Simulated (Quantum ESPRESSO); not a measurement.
NaScTl$_{2}$F$_{6}$, space group Fm-3m (No. 225):

```yaml
crystal:
  lattice:
    - [0.00000, 4.37572, 4.37572]
    - [4.37572, 0.00000, 4.37572]
    - [4.37572, 4.37572, 0.00000]
  atoms:
    - { symbol: Na, position: [0.50000, 0.50000, 0.50000] }
    - { symbol: Sc, position: [0.00000, 0.00000, 0.00000] }
    - { symbol: Tl, position: [0.25000, 0.25000, 0.25000] }
    - { symbol: Tl, position: [0.75000, 0.75000, 0.75000] }
    - { symbol: F, position: [0.76686, 0.23314, 0.23314] }
    - { symbol: F, position: [0.23314, 0.76686, 0.76686] }
    - { symbol: F, position: [0.23314, 0.76686, 0.23314] }
    - { symbol: F, position: [0.76686, 0.23314, 0.76686] }
    - { symbol: F, position: [0.23314, 0.23314, 0.76686] }
    - { symbol: F, position: [0.76686, 0.76686, 0.23314] }
```
The geometry is a computed Materials Project entry, not a measured one. It is NaScTl2F6 in Fm-3m; whether this form has been observed was not checked. Stability against distortions was not tested. The run has no spin polarisation.

| site | Wyckoff letter | site symmetry |
|---|---|---|
| Na | b | m-3m |
| Sc | a | m-3m |
| Tl | c | -43m |
| F | e | 4mm |

Cores are frozen. Against all-electron runs on small test molecules, this scheme's |Vzz| missed by −6 to +4 % (−29 % in KF) on F.

Task: Where does symmetry force the field gradient to vanish or to be axial, and what does the PAW reconstruction of the field gradient on a scalar-relativistic PBE ground state (a modified build of Quantum ESPRESSO, JTH datasets) give?

Result: 
```
site                                by symmetry  Vzz (a.u.)   η_Q
----  -----------------------------------------  ----------  ----
Na                        vanishes (cubic site)           0     –
Sc                        vanishes (cubic site)           0     –
Tl                        vanishes (cubic site)           0     –
F     axial, η = 0 (an axis of order 3 or more)       0.191  0.00
```
